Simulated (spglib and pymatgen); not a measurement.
**CaSiO₃: one structure**

Consider the following.

```yaml
crystal:
  lattice:
    - [6.74048, 0.00000, 0.00000]
    - [1.66343, 6.57901, 0.00000]
    - [1.03900, 3.17308, 8.80001]
  atoms:
    - { symbol: Ca, position: [0.92222, 0.58399, 0.66291] }
    - { symbol: Ca, position: [0.07778, 0.41601, 0.33709] }
    - { symbol: Ca, position: [0.58845, 0.23826, 0.65081] }
    - { symbol: Ca, position: [0.41155, 0.76174, 0.34919] }
    - { symbol: Ca, position: [0.76349, 0.74315, 0.00041] }
    - { symbol: Ca, position: [0.23651, 0.25685, 0.99959] }
    - { symbol: Si, position: [0.03862, 0.02402, 0.70040] }
    - { symbol: Si, position: [0.96138, 0.97598, 0.29960] }
    - { symbol: Si, position: [0.27004, 0.77208, 0.98404] }
    - { symbol: Si, position: [0.72996, 0.22792, 0.01596] }
    - { symbol: Si, position: [0.38710, 0.66513, 0.70546] }
    - { symbol: Si, position: [0.61290, 0.33487, 0.29454] }
    - { symbol: O, position: [0.23789, 0.90550, 0.61386] }
    - { symbol: O, position: [0.76211, 0.09450, 0.38614] }
    - { symbol: O, position: [0.95304, 0.27316, 0.59833] }
    - { symbol: O, position: [0.04696, 0.72684, 0.40167] }
    - { symbol: O, position: [0.85594, 0.89258, 0.73732] }
    - { symbol: O, position: [0.14406, 0.10742, 0.26268] }
    - { symbol: O, position: [0.13424, 0.00428, 0.86350] }
    - { symbol: O, position: [0.86576, 0.99572, 0.13650] }
    - { symbol: O, position: [0.61211, 0.15944, 0.90731] }
    - { symbol: O, position: [0.38789, 0.84056, 0.09269] }
    - { symbol: O, position: [0.87106, 0.40168, 0.93878] }
    - { symbol: O, position: [0.12894, 0.59832, 0.06122] }
    - { symbol: O, position: [0.73601, 0.52590, 0.25766] }
    - { symbol: O, position: [0.26399, 0.47410, 0.74234] }
    - { symbol: O, position: [0.41866, 0.37781, 0.40621] }
    - { symbol: O, position: [0.58134, 0.62219, 0.59379] }
    - { symbol: O, position: [0.54979, 0.30992, 0.13621] }
    - { symbol: O, position: [0.45021, 0.69008, 0.86379] }
```

Q: Find the space group, the conventional cell and the occupied Wyckoff positions.

A: Triclinic, point group -1, Pearson symbol aP30; the primitive cell holds 30 atoms. Sites, in one of the equivalent choices of origin:

Space group P-1 (No. 2); a = 6.740 Å, b = 6.786 Å, c = 9.412 Å, α = 69.27°, β = 83.66°, γ = 75.81°

| atom | site | symmetry | x | y | z |
|---|---|---|---|---|---|
| Ca | 2i | 1 | 0.0778 | 0.4160 | 0.3371 |
| Ca | 2i | 1 | 0.5885 | 0.2383 | 0.6508 |
| Ca | 2i | 1 | 0.2365 | 0.2569 | 0.9996 |
| Si | 2i | 1 | 0.0386 | 0.0240 | 0.7004 |
| Si | 2i | 1 | 0.7300 | 0.2279 | 0.0160 |
| Si | 2i | 1 | 0.6129 | 0.3349 | 0.2945 |
| O | 2i | 1 | 0.7621 | 0.0945 | 0.3861 |
| O | 2i | 1 | 0.0470 | 0.7268 | 0.4017 |
| O | 2i | 1 | 0.1441 | 0.1074 | 0.2627 |
| O | 2i | 1 | 0.1342 | 0.0043 | 0.8635 |
| O | 2i | 1 | 0.3879 | 0.8406 | 0.0927 |
| O | 2i | 1 | 0.1289 | 0.5983 | 0.0612 |
| O | 2i | 1 | 0.2640 | 0.4741 | 0.7423 |
| O | 2i | 1 | 0.4187 | 0.3778 | 0.4062 |
| O | 2i | 1 | 0.5498 | 0.3099 | 0.1362 |

Structure: Materials Project mp-4428, relaxed with DFT. (spglib and pymatgen; tolerance 0.01 Å.)
